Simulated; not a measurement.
Potential energy surface of H2Al, doublet: symmetric bend, bond length relaxed. Scanned: H-Al-H angle. Other coordinates (Al-H bond length) were minimised at B3LYP/def2-TZVP.

The free coordinates were minimised at B3LYP/def2-TZVP in PySCF; the energy column is full CI/aug-cc-pVDZ, frozen core (unnamed code), in kJ/mol.

```
a / °   Al-H bond length / Å      E
------  --------------------  -----
172.27                 1.563   86.5
164.75                 1.578   69.2
156.61                 1.588   48.9
147.67                 1.593   29.5
138.36                 1.595   13.9
130.30                 1.597    4.8
125.91                 1.597    1.8
116.53                 1.600    0.0
107.21                 1.604    5.1
100.02                 1.608   14.2
91.06                  1.615   32.5
82.25                  1.623   59.0
77.82                  1.628   75.9
67.21                  1.641  126.4
60                     1.649  169.2
```

The scan ran from 180.0 to 60.0; beyond the range shown the relaxed coordinates jump or full CI changes its symmetry label.
